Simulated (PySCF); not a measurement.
BHN, charge +1, multiplicity 1.

```xyz
3

B      0.0000     0.0000     0.8173
N      0.0000     0.0000    -0.3846
H      0.0000     0.0000    -1.3948
```
Charge +1, spin multiplicity 1.

Geometry: r2SCAN-D4/def2-TZVPD. The multiplicity is an assumed one; other spin states were not compared. The isomer is the one that the SMILES or the coordinates give; other isomers of the formula were not compared.

The numbers are results of PBE0/pcSseg-2 in PySCF, not measurements. Non-relativistic, no solvent.

### Question
Give the absolute GIAO shielding of each atom: isotropic value and principal components (ppm). (Estimate from the structure and the level; the computed values follow.)

### Answer

```
atom  σ(iso)     σ11     σ22     σ33   span
----  ------  ------  ------  ------  -----
B1    -413.4  -725.7  -725.7   211.3  937.0
N2     851.5   341.4  1106.5  1106.5  765.0
H3      28.7    23.3    23.3    39.6   16.3
```
